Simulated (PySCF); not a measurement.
Gas-phase reaction: (CH3)3Si + SiH3 = CH3SiH + ethylsilane

Energies from PySCF (xtb for GFN2), thermal terms from the rigid-rotor harmonic-oscillator model, ideal gas at 1 bar. † marks an energy on the PBE0/def2-TZVP geometry and frequencies; other levels use their own. Open shells (unrestricted): (CH3)3Si (multiplicity 2), SiH3 (multiplicity 2); the rest are closed-shell singlets. GFN2 has no spin-polarisation term. B3LYP is the form with VWN-RPA correlation. (CH3)3Si, CH3SiH: computed as isolated molecules; such fragments, hydroxides, amides, oligomers or adducts are transient or little studied in the gas. The harmonic model lacks anharmonicity and excited electronic states, which grow with temperature; levels with a mode under 35 cm⁻¹ are left out. Internal rotation in (CH3)3Si, CH3SiH, ethylsilane is treated as a harmonic vibration of one conformer, which makes the entropy rough.

```
level              ΔE electronic, kJ  ΔH°(298 K), kJ  ΔS°(298 K), J/K  ΔG°(1000 K), kJ
-----------------  -----------------  --------------  ---------------  ---------------
B3LYP/def2-TZVP†                 -44             -44                5              -45
GFN2-xTB                        -165            -169               -7             -160
M06-2X/def2-TZVP†                -38             -39                5              -40
PBE0/def2-QZVP†                  -22             -22                5              -24
PBE0/def2-TZVP                   -23             -24                5              -25
r2SCAN/def2-TZVP†                 -2              -3                5               -4
```
ΔH° is lowest at GFN2-xTB and highest at r2SCAN/def2-TZVP†. No reference value is set beside these.
